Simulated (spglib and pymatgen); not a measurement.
KRb2CrF6: cubic, a = 8.7700 Å, b = 8.7700 Å, c = 8.7700 Å, α = 90.00°, β = 90.00°, γ = 90.00°.

**Question.** Compute d for (110) and (-1 3 -1) and their interplanar angle.

**Answer.** d(110) = 6.201 Å, d(-1 3 -1) = 2.644 Å, angle between normals 64.8°; both lie in the zone [-1 1 4].

**Question.** Give the spacings of the planes (-2 3 2) and (131) and the angle between them.

**Answer.** d(-2 3 2) = 2.127 Å, d(131) = 2.644 Å, angle between normals 48.8°; both lie in the zone [-3 4 -9].

**Question.** Compute d for (102) and (101) and their interplanar angle.

**Answer.** d(102) = 3.922 Å, d(101) = 6.201 Å, angle between normals 18.4°; both lie in the zone [010].

Coordinates from mp-556264 of the Materials Project (computed, not measured). Worked out with spglib and pymatgen to 0.01 Å.
